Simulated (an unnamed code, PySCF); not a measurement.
Here is a job for the unnamed code.
Input for the unnamed code:
```yaml
crystal:
  periodic: [false, false, false]
  atoms:
    - {symbol: Al, position_ang: [-0.00000000, -0.00000000, -0.68863415]}
    - {symbol: F, position_ang: [0.00000000, 0.00000000, 0.99469377]}
basis:
  gaussian:
    orbitals: def2-SVP
hamiltonian:
  xc: blyp
magnetization: {spin_polarized: true, initial_magnetization: 2}
accuracy: high
```

Task: Convert this to an input for PySCF.

Result: One answer among several that fit: 
```python
from pyscf import gto, scf, dft

mol = gto.M(
    atom='''
Al   -0.000000   -0.000000   -0.688634
F     0.000000    0.000000    0.994694
''',
    basis='def2-svp',
    charge=0,
    spin=2,
    verbose=4,
)

mf = dft.UKS(mol)
mf.xc = 'blyp'
mf.grids.atom_grid = (99, 590)
mf.grids.prune = None
mf.kernel()
```

Both were run: the unnamed code gave -342.043627 Eh and PySCF -342.043627 Eh, 0.001 mEh apart.
